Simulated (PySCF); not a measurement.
Gas-phase reaction: 4 vinylsilane ⇌ i-Si4H10 + 4 CH + C4H10 (isobutane)

Computed with PySCF and rigid-rotor harmonic-oscillator thermochemistry at 1 bar. † marks an energy on the PBE0/def2-TZVP geometry and frequencies; other levels use their own. Open shells (unrestricted): CH (multiplicity 2, electronic degeneracy 4); the rest are closed-shell singlets. Spin-orbit splitting is ignored; it lowers the true energy and changes the entropy of CH. B3LYP is the form with VWN-RPA correlation. The harmonic model lacks anharmonicity and excited electronic states, which grow with temperature; levels with a mode under 35 cm⁻¹ are left out. Internal rotation in vinylsilane, i-Si4H10, C4H10 (isobutane) is treated as a harmonic vibration of one conformer, which makes the entropy rough. Warning, spin contamination: CH (B3LYP/def2-TZVP†, BLYP/def2-TZVP†, M06-2X/def2-TZVP†, PBE/def2-SVP, PBE0/def2-SVP†).

ΔH° and ΔS° at 298 K: B3LYP/def2-TZVP† 2016 kJ, 288 J/K; BLYP/def2-TZVP† 2028 kJ, 288 J/K; M06-2X/def2-TZVP† 2041 kJ, 288 J/K; PBE/def2-SVP 2109 kJ, 284 J/K; PBE0/def2-SVP† 2045 kJ, 288 J/K.

**Question.** With the heat capacities included, give log10 K (1 bar) at 800, 1400, 1600, 1800, 2000 K from B3LYP/def2-TZVP†, BLYP/def2-TZVP†, M06-2X/def2-TZVP†, PBE/def2-SVP, PBE0/def2-SVP†.

**Answer.** 
```tsv
T (K)	B3LYP/def2-TZVP†	BLYP/def2-TZVP†	M06-2X/def2-TZVP†	PBE/def2-SVP	PBE0/def2-SVP†
800	-115.8	-116.7	-117.5	-122.2	-117.8
1400	-59.1	-59.6	-60.0	-62.9	-60.2
1600	-49.6	-50.0	-50.4	-53.0	-50.6
1800	-42.3	-42.7	-43.0	-45.3	-43.1
2000	-36.4	-36.7	-37.1	-39.2	-37.2
```
